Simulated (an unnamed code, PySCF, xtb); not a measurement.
Gas-phase reaction in SMILES: C=C([SiH3])COC [3-methoxyprop-1-en-2-ylsilane] + 3 C (CH4) + O (H2O) -> C=C (C2H4) [ethene] + CC (C2H6) + 2 CO (CH4O) + C[SiH3]
Geometries: B3LYP-D3(BJ)/def2-TZVP minima from the unnamed code, one conformer each, not searched for the lowest.

Quantity: bond separation energy (enthalpy at 298 K, with B3LYP-D3(BJ) rigid-rotor harmonic-oscillator terms from PySCF), in kJ/mol. Cores are frozen in the correlated levels unless marked. No spin-orbit coupling. Non-relativistic. CBS(X,Y): correlation extrapolated as X^-3; Hartree-Fock from the larger set. [CCSD(T)-MP2]/basis is that difference in the basis named.

```json
[
 {"level": "GFN2-xTB", "program": "xtb", "bond separation energy (kJ/mol)": "72.9"},
 {"level": "RI-HF/cc-pV(Q+d)Z", "program": "unnamed code", "bond separation energy (kJ/mol)": "42.7"}
]
```

Question: Predict the RI-MP2/CBS(cc-pV(T+d)Z,cc-pV(Q+d)Z)+[CCSD(T)-MP2]/cc-pV(T+d)Z result (unnamed code).

Answer: 69.9 kJ/mol, so RI-HF/cc-pV(Q+d)Z differs from it by -27.2 kJ/mol.
